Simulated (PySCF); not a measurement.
PySCF input for Si(H)2(vinyl)2 (C4H8Si), SMILES C=C[SiH2]C=C, TDA-PBE/def2-SVPD. Coordinates come from a ωB97X-D3(BJ)/def2-SVP optimisation. The values are those of a single conformer.

```python
import numpy as np
from pyscf import gto, scf, dft, tdscf

mol = gto.M(
    atom='''
    Si    0.00000000    0.00000000    0.66385499
    C    -1.47399404    0.46621533   -0.39447207
    C    -2.64373201   -0.18254521   -0.34463458
    C     1.47399404   -0.46621533   -0.39447206
    C     2.64373201    0.18254520   -0.34463458
    H    -0.41904527   -1.14529028    1.52841889
    H     0.41904526    1.14529029    1.52841889
    H    -1.37745439    1.30365856   -1.09962676
    H    -3.49531369    0.09717544   -0.97708898
    H    -2.80457424   -1.02798079    0.33595177
    H     1.37745438   -1.30365856   -1.09962675
    H     3.49531368   -0.09717544   -0.97708899
    H     2.80457424    1.02798078    0.33595176
    ''',
    basis='def2-SVPD',
    charge=0,
    spin=0,
    symmetry=True,
    max_memory=1600,
    verbose=4,
)
mf = dft.RKS(mol, xc='pbe').density_fit(auxbasis='def2-universal-jkfit')
mf.grids.level = 3
mf.conv_tol = 1e-9
mf.max_cycle = 100
mf.kernel()
mf.grids = dft.Grids(mol).set(level=1).build(with_non0tab=True)  # coarser grid for the response kernel
td = tdscf.TDA(mf)
td.singlet = True
td.nstates = 10
td.conv_tol = 1e-4
td.positive_eig_threshold = 1e-6
td.kernel(x0=td.get_init_guess(mf, 15))
td.analyze()
tt = tdscf.TDA(mf)
tt.singlet = False
tt.nstates = 4
tt.conv_tol = 1e-4
tt.positive_eig_threshold = 1e-6
tt.kernel(x0=tt.get_init_guess(mf, 9))
tt.analyze(verbose=3)
```

Program output:

```
PySCF version 2.14.0

[INPUT] verbose = 4
[INPUT] num. atoms = 13
[INPUT] num. electrons = 46
[INPUT] charge = 0
[INPUT] spin (= nelec alpha-beta = 2S) = 0
[INPUT] symmetry True subgroup None
[INPUT] Mole.unit = angstrom
[INPUT] Symbol           X                Y                Z      unit          X                Y                Z       unit  Magmom
[INPUT]  1 Si     0.000000000000   0.000000000000   0.663854990000 AA    0.000000000000   0.000000000000   1.254504117526 Bohr   0.0
[INPUT]  2 C     -1.473994040000   0.466215330000  -0.394472070000 AA   -2.785445044841   0.881019288774  -0.745444176090 Bohr   0.0
[INPUT]  3 C     -2.643732010000  -0.182545210000  -0.344634580000 AA   -4.995929445646  -0.344960452251  -0.651264969255 Bohr   0.0
[INPUT]  4 C      1.473994040000  -0.466215330000  -0.394472060000 AA    2.785445044841  -0.881019288774  -0.745444157193 Bohr   0.0
[INPUT]  5 C      2.643732010000   0.182545200000  -0.344634580000 AA    4.995929445646   0.344960433354  -0.651264969255 Bohr   0.0
[INPUT]  6 H     -0.419045270000  -1.145290280000   1.528418890000 AA   -0.791880794094  -2.164284962326   2.888293105712 Bohr   0.0
[INPUT]  7 H      0.419045260000   1.145290290000   1.528418890000 AA    0.791880775197   2.164284981224   2.888293105712 Bohr   0.0
[INPUT]  8 H     -1.377454390000   1.303658560000  -1.099626760000 AA   -2.603011546180   2.463557638345  -2.077993415643 Bohr   0.0
[INPUT]  9 H     -3.495313690000   0.097175440000  -0.977088980000 AA   -6.605185593543   0.183634967634  -1.846430571531 Bohr   0.0
[INPUT] 10 H     -2.804574240000  -1.027980790000   0.335951770000 AA   -5.299877209610  -1.942602154414   0.634856836363 Bohr   0.0
[INPUT] 11 H      1.377454380000  -1.303658560000  -1.099626750000 AA    2.603011527283  -2.463557638345  -2.077993396746 Bohr   0.0
[INPUT] 12 H      3.495313680000  -0.097175440000  -0.977088990000 AA    6.605185574646  -0.183634967634  -1.846430590428 Bohr   0.0
[INPUT] 13 H      2.804574240000   1.027980780000   0.335951760000 AA    5.299877209610   1.942602135517   0.634856817466 Bohr   0.0

nuclear repulsion = 197.790447526666
point group symmetry = C2
symmetry origin: [-1.23243016e-09 -2.46486017e-09 -2.05405013e-09]
symmetry axis x: [ 1.00000000e+00 -5.83730083e-10  3.29712662e-10]
symmetry axis y: [-5.83730082e-10 -1.00000000e+00 -2.35410224e-09]
symmetry axis z: [-3.29712663e-10 -2.35410250e-09  1.00000000e+00]
num. orbitals of irrep A = 86
num. orbitals of irrep B = 82
number of shells = 74
number of NR pGTOs = 242
number of NR cGTOs = 168
basis = def2-SVPD
ecp = {}


[settings echo left out]
init E= -446.150556862823
HOMO (B) = -0.321004112539101  LUMO (A) = -0.126759163473473  gap/eV = 5.28567
cycle= 1 E= -446.035710593552  delta_E= 0.115  |g|= 0.501  |ddm|= 4.92
HOMO (B) = -0.164930587925213  LUMO (A) = 0.000593661568285775  gap/eV = 4.50414
cycle= 2 E= -445.936149921751  delta_E= 0.0996  |g|= 0.764  |ddm|=  1.9
HOMO (B) = -0.247443206520544  LUMO (A) = -0.0627520777327364  gap/eV = 5.02570
cycle= 3 E= -446.104633119772  delta_E= -0.168  |g|= 0.133  |ddm|= 1.21
HOMO (B) = -0.247416913185306  LUMO (A) = -0.0631989223714058  gap/eV = 5.01283
cycle= 4 E= -446.10883170193  delta_E= -0.0042  |g|= 0.0622  |ddm|= 0.227
HOMO (B) = -0.246370606534734  LUMO (A) = -0.062051307616882  gap/eV = 5.01558
cycle= 5 E= -446.109926915804  delta_E= -0.0011  |g|= 0.00918  |ddm|= 0.0861
HOMO (B) = -0.246561716204304  LUMO (A) = -0.0622827834921904  gap/eV = 5.01449
cycle= 6 E= -446.109960986535  delta_E= -3.41e-05  |g|= 0.00153  |ddm|= 0.0217
HOMO (B) = -0.246522291078516  LUMO (A) = -0.0622532155616402  gap/eV = 5.01422
cycle= 7 E= -446.10996171529  delta_E= -7.29e-07  |g|= 0.000217  |ddm|= 0.00401
HOMO (B) = -0.246506990292681  LUMO (A) = -0.0622343677006629  gap/eV = 5.01431
cycle= 8 E= -446.109961732095  delta_E= -1.68e-08  |g|= 5.41e-05  |ddm|= 0.000692
HOMO (B) = -0.246513032437135  LUMO (A) = -0.062240851844984  gap/eV = 5.01430
cycle= 9 E= -446.109961733013  delta_E= -9.18e-10  |g|= 1.51e-05  |ddm|= 0.00015
HOMO (B) = -0.246512309379545  LUMO (A) = -0.0622401833721749  gap/eV = 5.01430
Extra cycle  E= -446.109961732945  delta_E= 6.72e-11  |g|= 2.09e-05  |ddm|= 7.52e-05
converged SCF energy = -446.109961732945
tot grids = 46912
Overwritten attributes  positive_eig_threshold  of <class 'pyscf.tdscf.rks.TDA'>


******** <class 'pyscf.tdscf.rks.TDA'> for <class 'pyscf.df.df_jk.DFSymAdaptedRKS'> ********
nstates = 10 singlet
deg_eia_thresh = 1.000e-03
wfnsym = None
conv_tol = 0.0001
eigh lindep = 1e-12
eigh level_shift = 0
eigh max_cycle = 100


Excitation energies (eV)
[5.35467928 5.40107195 5.97333673 6.11847173 6.48647237 6.54178566
 6.74256196 6.92419375 6.98992587 7.07391317]

** Singlet excitation energies and oscillator strengths **
Excited State   1:    B      5.35468 eV    231.54 nm  f=0.0435
      22 -> 25        0.43756
      23 -> 24       -0.55187
Excited State   2:    A      5.40107 eV    229.55 nm  f=0.0000
      22 -> 24       -0.54877
      23 -> 25        0.43526
Excited State   3:    B      5.97334 eV    207.56 nm  f=0.0423
      21 -> 24        0.67117
      22 -> 25        0.15382
      23 -> 24        0.12534
Excited State   4:    A      6.11847 eV    202.64 nm  f=0.0034
      20 -> 24       -0.53562
      21 -> 25        0.27723
      22 -> 24        0.19568
      23 -> 25        0.30666
Excited State   5:    B      6.48647 eV    191.14 nm  f=0.0818
      19 -> 24       -0.65647
      22 -> 25        0.20495
      23 -> 24        0.12901
Excited State   6:    A      6.54179 eV    189.53 nm  f=0.0061
      20 -> 24        0.33584
      21 -> 25        0.60562
Excited State   7:    B      6.74256 eV    183.88 nm  f=0.2184
      19 -> 24        0.15567
      20 -> 25       -0.57012
      21 -> 24       -0.13929
      22 -> 25        0.27934
      23 -> 24        0.17741
Excited State   8:    A      6.92419 eV    179.06 nm  f=0.0199
      19 -> 25       -0.54243
      20 -> 24        0.14021
      21 -> 25       -0.13820
      22 -> 24        0.14916
      23 -> 25        0.18996
      23 -> 27        0.31361
Excited State   9:    B      6.98993 eV    177.38 nm  f=0.0280
      23 -> 26        0.70273
Excited State  10:    A      7.07391 eV    175.27 nm  f=0.0010
      19 -> 25       -0.32763
      23 -> 27       -0.61867

** Transition electric dipole moments (AU) **
state          X           Y           Z        Dip. S.      Osc.
  1        -0.5745     -0.0409      0.0000      0.3317      0.0435
  2        -0.0000      0.0000      0.0095      0.0001      0.0000
  3         0.5375     -0.0107     -0.0000      0.2890      0.0423
  4         0.0000      0.0000      0.1509      0.0228      0.0034
  5         0.6911      0.1923      0.0000      0.5146      0.0818
  6        -0.0000      0.0000     -0.1951      0.0381      0.0061
  7         1.1341      0.1901      0.0000      1.3223      0.2184
  8         0.0000      0.0000      0.3422      0.1171      0.0199
  9         0.3660     -0.1725     -0.0000      0.1637      0.0280
 10        -0.0000     -0.0000     -0.0754      0.0057      0.0010

** Transition velocity dipole moments (imaginary part, AU) **
state          X           Y           Z        Dip. S.      Osc.
  1        -0.0415      0.0042     -0.0000      0.0017      0.0059
  2         0.0000     -0.0000      0.0227      0.0005      0.0017
  3         0.0631      0.0188      0.0000      0.0043      0.0132
  4         0.0000     -0.0000      0.0204      0.0004      0.0012
  5         0.0868     -0.0084      0.0000      0.0076      0.0212
  6         0.0000     -0.0000      0.0067      0.0000      0.0001
  7         0.1560     -0.0289     -0.0000      0.0252      0.0677
  8         0.0000     -0.0000      0.0545      0.0030      0.0078
  9         0.0709     -0.0526     -0.0000      0.0078      0.0202
 10        -0.0000      0.0000     -0.0573      0.0033      0.0084

** Transition magnetic dipole moments (imaginary part, AU) **
state          X           Y           Z
  1         0.2814      0.0941      0.0000
  2        -0.0000     -0.0000      0.1593
  3        -0.7389     -0.4742     -0.0000
  4        -0.0000      0.0000      0.1106
  5        -0.3661     -0.1536     -0.0000
  6         0.0000     -0.0000      0.0313
  7         0.4984      0.5497     -0.0000
  8        -0.0000      0.0000      0.5822
  9         0.4435      0.5038     -0.0000
 10        -0.0000     -0.0000     -0.2820


******** <class 'pyscf.tdscf.rks.TDA'> for <class 'pyscf.df.df_jk.DFSymAdaptedRKS'> ********
nstates = 4 triplet
deg_eia_thresh = 1.000e-03
wfnsym = None
conv_tol = 0.0001
eigh lindep = 1e-12
eigh level_shift = 0
eigh max_cycle = 100


Excitation energies (eV)
[4.24902614 4.31223834 5.23593324 5.3383175 ]

** Triplet excitation energies and oscillator strengths **
Excited State   1:    B      4.24903 eV    291.79 nm  f=0.0000
Excited State   2:    A      4.31224 eV    287.52 nm  f=0.0000
Excited State   3:    A      5.23593 eV    236.79 nm  f=0.0000
Excited State   4:    B      5.33832 eV    232.25 nm  f=0.0000
```

The run converged.
